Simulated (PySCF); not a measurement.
Gas-phase reaction: 2 In2O + 6 H2 ⇌ 4 InH3 + O2

Method: PySCF energies (xtb for GFN2) plus ideal-gas RRHO corrections (1 bar). † marks an energy on the PBE0/def2-TZVP geometry and frequencies; other levels use their own. Open shells (unrestricted): O2 (multiplicity 3); the rest are closed-shell singlets. GFN2 has no spin-polarisation term. B3LYP is the form with VWN-RPA correlation. In: scalar-relativistic def2 core potential, no spin-orbit coupling. InH3: computed as isolated molecules; such fragments, hydroxides, amides, oligomers or adducts are transient or little studied in the gas.

B3LYP/def2-TZVP† gives ΔH°(298 K) = 879 kJ.

What do r2SCAN/def2-TZVP†, M06-2X/def2-TZVP†, GFN2-xTB give?

r2SCAN/def2-TZVP†: 806 kJ; M06-2X/def2-TZVP†: 901 kJ; GFN2-xTB: 1227 kJ. For scale, ΔH°(298 K) is 879 kJ at this level, 779 kJ at ωB97M-V/def2-TZVP†, and runs from 656 to 1227 kJ over the 18 levels computed.
